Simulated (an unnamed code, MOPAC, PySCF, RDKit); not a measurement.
Dimer: FH2Sb (SMILES [F][SbH2]) (first 4 atoms) with FH2Sb (SMILES [F][SbH2]); geometry from B3LYP-D3(BJ)/def2-TZVP, rigid monomers moved along the line of their centres of mass till F1···Sb6 is 5.13 Å.
(charge 0, multiplicity 1):
```xyz
8

F      1.004    -0.029     0.913
Sb    -0.707    -0.009    -0.048
H     -1.148    -1.595     0.441
H      0.040    -0.657    -1.468
F     -0.426     0.016     5.077
Sb     1.250    -0.348     6.029
H      1.370    -1.966     5.465
H      0.383    -0.900     7.421
```

Monomers are frozen at their geometry in the pair; levels with a basis set take the counterpoise correction. RDKit's UFF carries no charges.

Correlated levels freeze the cores. Filled d and f shells under p-block atoms count as core. CBS(a, b) extrapolates the correlation energy as X⁻³ and adds the Hartree–Fock energy of set b. The state reached by PM6 isn't checked.

Run with the unnamed code with Gaussian orbitals; MOPAC for PM6 (differences of heats of formation); PySCF for the dispersion terms; RDKit for the force fields. Values without a source in brackets are computed. In def2 rows elements past Kr take small-core potentials, without spin–orbit coupling.

```
level                                                 interaction energy (meV)
----------------------------------------------------  ------------------------
UFF                                                                      -10.9
PM6                                                                      -29.1
r2SCAN-D4/def2-TZVPPD                                                    -37.0
B3LYP-D4/def2-TZVPPD                                                       [?]
PBE0-D3(BJ)/def2-TZVPPD                                                    [?]
MP2/CBS(def2-SVPD, def2-TZVPPD)                                          -38.7
CCSD/def2-SVPD                                                           -41.1
CCSD(T)/def2-SVPD                                                        -41.2
MP2/CBS(def2-SVPD, def2-TZVPPD) + ΔCCSD(T)/def2-SVPD                     -39.4
```

Question: What belongs in the gaps?

Answer: 
- B3LYP-D4/def2-TZVPPD, interaction energy (meV): -45.4
- PBE0-D3(BJ)/def2-TZVPPD, interaction energy (meV): -42.1
